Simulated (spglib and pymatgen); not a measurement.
**GdCuSeO: one structure**

A powder of GdCuSeO is tetragonal.

Simulated powder pattern, Cu Kα, λ = 1.54184 Å (kinematic, ideal powder, no thermal factors, no anomalous dispersion; the 18 strongest lines at most, above 1 %, up to 2θ = 90°):

```csv
2θ (°),I/Imax (%)
24.78,6.1
30.49,100
30.51,5.1
32.16,20
33.78,25
38.28,26
38.30,15
46.12,35
47.39,7.1
52.03,4.7
53.11,28
56.30,35
61.45,7.4
67.28,11
68.27,4.7
72.04,7.1
75.64,7.4
80.14,5.2
```

Q: What lattice and cell parameters give these lines?

A: Centring P, a = 3.9361 Å, b = 3.9361 Å, c = 8.7887 Å, α = 90.00°, β = 90.00°, γ = 90.00°. Lines: 24.78° (101), 30.49° (102), 30.51° (003), 32.16° (110), 33.78° (111), 38.28° (112), 38.30° (103), 46.12° (200), 47.39° (104), 52.03° (005), 53.11° (114), 56.30° (212), 61.45° (213), 67.28° (220), 68.27° (214), 72.04° (205), 75.64° (302), 80.14° (312). The structure behind the pattern has space group P4/nmm, origin choice 1 (No. 129); the lines alone need not fix it.

Structure: Materials Project mp-505262, relaxed with DFT. (spglib and pymatgen; tolerance 0.01 Å.)
